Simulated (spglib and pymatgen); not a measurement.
## Li8CoO6: a form to analyse

Li8CoO6: hexagonal, a = 5.4569 Å, b = 5.4569 Å, c = 10.6741 Å, α = 90.00°, β = 90.00°, γ = 120.00°.

Compute d for (-1 2 3) and (3 -2 -1) and their interplanar angle.

d(-1 2 3) = 2.165 Å, d(3 -2 -1) = 1.762 Å, angle between normals 127.8°; both lie in the zone [1 2 -1].

Give the spacings of the planes (3 1 -1) and (021) and the angle between them.

d(3 1 -1) = 1.301 Å, d(021) = 2.307 Å, angle between normals 49.8°; both lie in the zone [1 -1 2].

Compute d for (1 1 -2) and (101) and their interplanar angle.

d(1 1 -2) = 2.429 Å, d(101) = 4.321 Å, angle between normals 58.6°; both lie in the zone [1 -3 -1].

Coordinates from mp-27920 of the Materials Project (computed, not measured). Analysis: spglib and pymatgen, 0.01 Å.
